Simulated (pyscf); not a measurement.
Thermochemistry of product channels of `[F][Al]` [singlet] + `[ClH]` on the singlet surface, in eV, from CCSD(T)/def2-TZVPP + ΔMP2(QZVPP) energies (ideal gas, 1 atm, RRHO with modes under 100 cm⁻¹ raised to 100, one conformer, R ln 2 for chiral ones without a mode under 150 cm⁻¹). PySCF, gas phase, ωB97X-D3(BJ)/def2-SVP geometries. Correlated levels are frozen-core, on RHF or UHF. ΔMP2 is the change of the MP2 total energy from the triple- to the quadruple-zeta basis.

```csv
products,ΔE,ΔH(298 K),ΔG(298 K),ΔG(900 K)
`[AlH]` [singlet] + `[F][Cl]`,+5.80,+5.72,+5.71,+5.68
`[F][AlH][Cl]`,-2.17,-2.15,-1.78,-1.04
```

These are energies of the channels, which say nothing of barriers. The CCSD(T) − MP2 part came from the unnamed code, without density fitting, on the same reference.
